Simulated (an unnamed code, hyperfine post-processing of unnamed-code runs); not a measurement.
# From spin density to shift: 7Li in Li2CrF6

A spin-polarised calculation (DFT, PBEsol+U, plane-wave PAW, default files (PAW set soft_2), collinear spin, scalar-relativistic; the unnamed code) with all Cr moments parallel (S = 1 each) puts a spin density ρ↑ − ρ↓ of 0.0141 e/Å³, counted along the moments, at one Li nucleus (5 Cr through links of 99° (2) and 133 to 137° (4)). Take g = 2, spin-only moments and Θ = 0 K (a pure Curie law); γ/2π of 7Li is 16.5483 MHz/T.

**Task.** Find the contact field, the hyperfine constant and the contact shift at 320 K and 270 K, supposing that the crystal is a paramagnet with these local moments at both.

1. A spin density ρ_s carries a moment density μB ρ_s, and the contact field is B_c = (2μ₀/3) μB ρ_s. For 1 e/Å³ that is 7.769 T, so B_c = 0.1095 T.

2. With H = A S·I summed over the ions, A = γB_c/(2πS) = 16.5483 × 0.1095 / 1 = 1.81 MHz.

3. In a field B0 the paramagnet reaches only a fraction of saturation, M/M_sat = g μB (S + 1) B0 / [3 k_B (T − Θ)]. At 320 K this is 2.7988e-03 per tesla, or 3.27 % at 11.7 T.

4. The shift is that fraction of B_c over B0, so B0 drops out: δ = 0.1095 × 2.7988e-03 × 10⁶ = 306 ppm at 320 K.

5. At 270 K it scales by (320 − Θ)/(270 − Θ) = 1.185, to 363 ppm.

6. The sign says that the spin at the nucleus is parallel to the Cr moments, as where half-filled orbitals delocalise onto the site. Over this level and the 2 others of the session's ladder with the same moment and an open gap (any hybrids aside), the field runs from 0.0964 to 0.110 T. Orbital and pseudocontact parts are not included.

Wall times in the study that this comes from, which may hold more runs than are used here (unnamed code, Li2CrF6, 18 atoms), all on 4 threads of Arm Neoverse V2, shared host:

| run | level | k-mesh | cutoff | runs | wall time |
| --- | --- | --- | --- | --- | --- |
| relaxation of atoms and fields at the nuclei | PBEsol+U, spin-polarised | 5×4×3 | 420 eV | 1 | 61 s |
| SCF and fields at the nuclei | PBEsol+U, spin-polarised | 6×5×3 | 420 eV | 3 | 23 to 33 s each |
| SCF and fields at the nuclei | r2SCAN, spin-polarised | 6×5×3 | 500 eV | 1 | 55 s |
| SCF and fields at the nuclei (altered settings) | PBEsol+U, spin-polarised | 6×5×3 | 420 eV | 1 | 31 s |

[Hosts, paths, dates, database ids (printed as entryN), source tags and the programs' standing remarks are cut or masked in the printed files.]
